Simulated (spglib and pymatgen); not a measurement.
Cs$_{2}$Ti(GeO$_{3}$)$_{3}$: one structure

Space group P6₃/m (No. 176); a = b = 7.318 Å, c = 10.545 Å, α = β = 90.00°, γ = 120.00°

```
atom  site  symmetry       x       y       z
----  ----  --------  ------  ------  ------
Cs      4f       3..  0.3333  0.6667  0.0587
Ti      2b      -3..  0.0000  0.0000  0.0000
Ge      6h       m..  0.3696  0.2272  0.2500
O      12i         1  0.2388  0.2008  0.1073
O       6h       m..  0.4959  0.0706  0.2500
```

Primitive lattice vectors (Å):
```
 7.3177   0.0000   0.0000
-3.6589   6.3373   0.0000
 0.0000   0.0000  10.5454
```

### Question
Compute the reciprocal basis b1, b2, b3 (a_i·b_j = 2π δ_ij).

### Answer
rows in 1/Å:
```
0.8586  0.4957  0.0000
0.0000  0.9915  0.0000
0.0000  0.0000  0.5958
```

Zone volume 0.5072 Å⁻³.

### Question
Reduce the Γ-centred 12×12×4 Monkhorst–Pack mesh by symmetry and time reversal: how many points are left?

### Answer
78 of 576.

### Question
Give a standard band path and its points in this reciprocal basis.

### Answer
This is not unique; one that fits is the path of Hinuma et al. (seekpath, lattice type hP2): Γ–M, M–K, K–Γ, Γ–A, A–L, L–H, H–A, L–M, H–K.

| point | k1 | k2 | k3 |
|---|---|---|---|
| Γ | 0.0000 | 0.0000 | 0.0000 |
| M | 0.5000 | 0.0000 | 0.0000 |
| K | 0.3333 | 0.3333 | 0.0000 |
| A | 0.0000 | 0.0000 | 0.5000 |
| L | 0.5000 | 0.0000 | 0.5000 |
| H | 0.3333 | 0.3333 | 0.5000 |

Coordinates from mp-16805 of the Materials Project (computed, not measured). Worked out with spglib and pymatgen to 0.01 Å.
